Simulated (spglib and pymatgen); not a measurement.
# Co(TePd)$_{2}$ in Ibam

Space group Ibam (No. 72); a = 6.2986 Å, b = 11.1508 Å, c = 5.2159 Å, α = β = γ = 90.00°

| atom | site | symmetry | x | y | z |
|---|---|---|---|---|---|
| Co | 4a | 222 | 0.0000 | 0.0000 | 0.2500 |
| Te | 8j | ..m | 0.2154 | 0.1421 | 0.0000 |
| Pd | 8j | ..m | 0.1310 | 0.3934 | 0.0000 |

### Question
Decompose the zone-centre vibrations into irreducible representations and say which are IR or Raman active.

### Answer
Point group mmm, 10 atoms in the primitive cell, 30 modes. Γ = 4Ag + 5B1g + 3B2g + 3B3g + 2Au + 3B1u + 5B2u + 5B3u. Acoustic: B1u + B2u + B3u. IR active: 2B1u + 4B2u + 4B3u. Raman active: 4Ag + 5B1g + 3B2g + 3B3g. Silent: 2Au. (Labels as in phonopy's character tables, standard setting.)

Coordinates from mp-12465 of the Materials Project (computed, not measured). Worked out with spglib and pymatgen to 0.01 Å.
